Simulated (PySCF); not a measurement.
Gas-phase reaction: WF5OH + HF + 3 O ⇌ WF6 + 2 HO2

Computed with PySCF and rigid-rotor harmonic-oscillator thermochemistry at 1 bar. † marks an energy on the PBE0/def2-TZVP geometry and frequencies; other levels use their own. MP2 freezes the core. Open shells (unrestricted): O (multiplicity 3, electronic degeneracy 9), HO2 (multiplicity 2); the rest are closed-shell singlets. Spin-orbit splitting is ignored; it lowers the true energy and changes the entropy of O. B3LYP is the form with VWN-RPA correlation. W: scalar-relativistic def2 core potential, no spin-orbit coupling. WF5OH: computed as isolated molecules; such fragments, hydroxides, amides, oligomers or adducts are transient or little studied in the gas. MP2 isn't extrapolated to the basis-set limit; its ΔH°(298 K) is -410.9 kJ in def2-SVP and -457.4 kJ in def2-TZVPP. The harmonic model lacks anharmonicity and excited electronic states, which grow with temperature; levels with a mode under 35 cm⁻¹ are left out. Soft modes under 120 cm⁻¹ make the harmonic entropy rough for WF5OH.

| level | ΔE electronic, kJ | ΔH°(298 K), kJ | ΔS°(298 K), J/K | ΔG°(1800 K), kJ |
|---|---|---|---|---|
| B3LYP/def2-TZVP† | -543 | -530 | -246 | -42 |
| HF/def2-TZVP† | 34 | 48 | -246 | 535 |
| MP2/def2-TZVPP† | -471 | -457 | -246 | 30 |
| PBE0/def2-SVP† | -562 | -548 | -246 | -61 |
| PBE0/def2-TZVP | -544 | -530 | -246 | -43 |
| r2SCAN/def2-TZVP† | -573 | -559 | -246 | -72 |
| LDA/def2-TZVP† | -875 | -861 | -246 | -374 |
| ωB97X-V/def2-TZVP† | -560 | -546 | -246 | -59 |
ΔH° is lowest at LDA/def2-TZVP† and highest at HF/def2-TZVP†. No reference value is set beside these.
